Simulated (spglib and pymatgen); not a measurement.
Film: Ta3Ru, Fm-3m (No. 225), a = b = c = 6.4366 Å, α = β = γ = 90.00°.

Substrate: GaN, P6₃mc (No. 186), a = b = 3.1889 Å, c = 5.1924 Å, α = β = 90.00°, γ = 120.00°; face (110).

Problem. Find a small coincidence cell for low-index faces of Ta3Ru on GaN (110), and its misfit.

Solution. Several could match; the one computed here: lattice matching after Zur and McGill, cells up to 250 Å², about 3 % in length and 1 % in angle, strain as put on the film; geometry alone, chemistry at the interface ignored.

```
film face  film meshes  substrate meshes  area (Å²)  side 1 (Å)  side 2 (Å)  angle (°)  strain 1 (%)  strain 2 (%)
---------  -----------  ----------------  ---------  ----------  ----------  ---------  ------------  ------------
(001)             none                 –          –           –           –          –             –             –
(110)                6                 6      172.1       11.05       15.58       90.0          -0.9          -1.2
(111)             none                 –          –           –           –          –             –             –
(211)             none                 –          –           –           –          –             –             –
```

GaN: Coordinates from mp-804 of the Materials Project (computed, not measured).

The structure is the DFT-relaxed one (GGA, GGA+U or r2SCAN) of Materials Project entry mp-977390. Worked out with spglib and pymatgen to 0.01 Å.
